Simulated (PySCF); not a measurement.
Si(H)(F)(vinyl)(NH2) (C2H6FNSi), SMILES C=C[SiH](N)F. Geometry: ωB97X-D3(BJ)/def2-SVP. This is a generated structure with no PubChem entry under its InChIKey; it may be hypothetical. The values are those of a single conformer.

Computed equilibrium geometry at ωB97X-D3(BJ)/def2-SVP (PySCF confirms it by a frequency run) as bond lengths and angles (one conformer of several):
Atoms: Si1 N2 F3 C4 C5 H6 H7 H8 H9 H10 H11. Bond lengths (Å): Si1–N2 1.712, Si1–F3 1.641, Si1–C4 1.858, Si1–H6 1.485, N2–H7 1.014, N2–H8 1.014, C4–C5 1.339, C4–H9 1.098, C5–H10 1.096, C5–H11 1.097. Angles (°): N2–Si1–F3 113.7, N2–Si1–C4 109.7, N2–Si1–H6 107.8, F3–Si1–C4 104.9, F3–Si1–H6 105.6, C4–Si1–H6 115.2, Si1–N2–H7 121.7, Si1–N2–H8 120.9, H7–N2–H8 111.7, Si1–C4–C5 121.5, Si1–C4–H9 119.7, C5–C4–H9 118.7, C4–C5–H10 121.1, C4–C5–H11 122.3, H10–C5–H11 116.7.
